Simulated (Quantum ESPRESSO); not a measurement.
# S in KTaO₃: quadrupolar couplings

Host, cell and atoms relaxed with PBE and no dispersion term (field gradients by a PBE PAW density (pw.x of a modified build of Quantum ESPRESSO, JTH datasets) with the all-electron reconstruction of Petrilli and co-workers, 22.5 Ha, k-mesh 6×6×6 through Γ):

```json
[
 {"site": "K (atom 1)", "site symmetry": "m-3m", "Vzz (a.u.)": "0", "η_Q": "–", "∣C_Q∣ (MHz)": "0 (³⁹K)"},
 {"site": "Ta (atom 2)", "site symmetry": "m-3m", "Vzz (a.u.)": "0", "η_Q": "–", "∣C_Q∣ (MHz)": "0 (¹⁸¹Ta)"},
 {"site": "O (atoms 3, 4, 5)", "site symmetry": "4/mmm", "Vzz (a.u.)": "0.250", "η_Q": "0.00", "∣C_Q∣ (MHz)": "1.50 (¹⁷O)"}
]
```

Its cell: a = b = c = 4.0217 Å, α = β = γ = 90.00°.

Changed cell (atom 3 is the new one; 22.5 Ha, k-mesh 6×6×6 through Γ):

```
CELL_PARAMETERS angstrom
      4.04360     0.00000     0.00000
      0.00000     4.90666     0.00000
      0.00000     0.00000     4.04360
ATOMIC_POSITIONS crystal
  K  0.50000 0.50000 0.50000
  Ta 0.00000 0.00000 0.00000
  S  0.00000 0.50000 0.00000
  O  0.50000 0.00000 0.00000
  O  0.00000 0.00000 0.50000
```
The cell was made here from a computed Materials Project entry: one of 3 O replaced by S, cell and atoms relaxed (PBE without dispersion, pw.x of Quantum ESPRESSO, symmetry kept). The parent is KTaO3 in Pm-3m. The swapped cell is a model, not a known phase. Stability against distortions was not tested. The run has no spin polarisation.

Quadrupole moments taken as inputs (sizes, barn, from the tables of PySCF and pymatgen): ³⁹K 0.0585, ¹⁸¹Ta 3.17, ¹⁷O 0.0256, ³³S 0.0678.

Convention: |Vzz| is the largest principal value, η_Q = (Vxx − Vyy)/Vzz, |C_Q| = |eQVzz/h|. Cores are frozen. Against all-electron runs on small test molecules, this scheme's |Vzz| missed by +10 % on K, −3 % on S, −2 to +6 % on O. Ta had no test against all-electron runs. Spin–orbit coupling is left out, a limit on Ta. The structure is static (0 K, no zero-point motion).

Q: What do the sites of the changed cell show?

A: 
```tsv
site	distance to atom 3 (Å)	Vzz (a.u.)	η_Q	∣C_Q∣ (MHz)
K (atom 1)	2.86	0.319	0.00	4.39
Ta (atom 2)	2.45	3.518	0.00	2620
S (atom 3)	–	0.824	0.00	13.1
O (atoms 4, 5)	3.18	-0.327	0.11	1.97
```
The swap repeats in every cell, so this is an ordered compound and not a dilute impurity.
